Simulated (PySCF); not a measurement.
Gas-phase reaction: InCl3.NH3 + NH3 → InHCl2 + 2 NH2 + HCl

Method: PySCF energies plus ideal-gas RRHO corrections (1 bar). † marks an energy on the PBE0/def2-TZVP geometry and frequencies. MP2 freezes the core. Open shells (unrestricted): NH2 (multiplicity 2); the rest are closed-shell singlets. In: scalar-relativistic def2 core potential, no spin-orbit coupling. Adducts (InCl3.NH3) have no counterpoise correction, and HF, PBE, BLYP, B3LYP and PBE0 lack dispersion. InCl3.NH3, InHCl2: computed as isolated molecules; such fragments, hydroxides, amides, oligomers or adducts are transient or little studied in the gas. MP2 isn't extrapolated to the basis-set limit.

| level | ΔH°(298 K), kJ |
|---|---|
| HF/def2-TZVP† | ? |
| M06-2X/def2-TZVP† | 686 |
| MP2/def2-TZVPP† | 695 |
| PBE0/def2-QZVP† | 637 |
| r2SCAN/def2-TZVP† | 632 |
| LDA/def2-TZVP† | ? |
| ωB97M-V/def2-TZVP† | ? |
| ωB97X-V/def2-TZVP† | ? |

Problem. Complete the blanks.

Solution. 
- HF/def2-TZVP†, ΔH°(298 K), kJ: 487
- LDA/def2-TZVP†, ΔH°(298 K), kJ: 762
- ωB97M-V/def2-TZVP†, ΔH°(298 K), kJ: 663
- ωB97X-V/def2-TZVP†, ΔH°(298 K), kJ: 658
